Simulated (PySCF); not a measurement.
Gas-phase reaction: VF5 + FO = VOF3 + 3 F

Computed with PySCF and rigid-rotor harmonic-oscillator thermochemistry at 1 bar. † marks an energy on the PBE0/def2-TZVP geometry and frequencies; other levels use their own. MP2 and CCSD(T) freeze the core. 6-31G* has spherical d functions here. Open shells (unrestricted): FO (multiplicity 2, electronic degeneracy 4), F (multiplicity 2, electronic degeneracy 6); the rest are closed-shell singlets. Spin-orbit splitting is ignored; it lowers the true energy and changes the entropy of FO, F. B3LYP is the form with VWN-RPA correlation. MP2 isn't extrapolated to the basis-set limit; its ΔH°(298 K) is 207.4 kJ in def2-SVP and 263.1 kJ in def2-TZVPP. CCSD(T) isn't extrapolated to the basis-set limit; its ΔH°(298 K) is 247.2 kJ in def2-SVP and 316.9 kJ in def2-TZVPP. The harmonic model lacks anharmonicity and excited electronic states, which grow with temperature; levels with a mode under 35 cm⁻¹ are left out. Soft modes under 120 cm⁻¹ make the harmonic entropy rough for VF5. Warning, large T1 diagnostic: VF5, VOF3 (CCSD(T)/def2-SVP†).

```
level               ΔE electronic, kJ  ΔH°(298 K), kJ  ΔS°(298 K), J/K  ΔG°(2500 K), kJ
------------------  -----------------  --------------  ---------------  ---------------
B3LYP/6-31G*                      438             433              243             -188
BLYP/def2-TZVP†                   469             464              243             -158
CCSD(T)/def2-SVP†                 252             247              243             -375
HF/6-31G*                          14               9              246             -621
HF/def2-TZVP†                      24              19              243             -603
MP2/def2-SVP†                     212             207              243             -415
PBE/def2-TZVP†                    499             494              243             -128
r2SCAN/def2-TZVP†                 445             440              243             -182
ωB97X-V/def2-TZVP†                397             392              243             -230
```
ΔH° is lowest at HF/6-31G* and highest at PBE/def2-TZVP†. No reference value is set beside these.
